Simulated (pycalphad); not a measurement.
**Effect of Cu content in Al-Cu**

Computed with pycalphad from the COST 507 light-alloy database (1999), at 1 atm. The data set is of 1999 and partly superseded. Amounts are mole fractions of atoms.

Question: One of these alloys has its liquidus at 1088 K, its solidus at 869 K, and holds ALCU_ETA 0.89, ALCU_THETA 0.11 at 550 K. Which?
A. Al-98.44Cu (wt.%)
B. Al-68.67Cu (wt.%)
C. Al-86.01Cu (wt.%)

Answer: B, Al-68.67Cu (wt.%). The others: Al-86.01Cu (wt.%), liquidus 1313, solidus 1309; Al-98.44Cu (wt.%), liquidus 1358, solidus 1358

Database names, with the compositions (at.%) that they take in these runs: ALCU_ETA: Cu 50 Al 49; ALCU_THETA: Al 67 Cu 33.
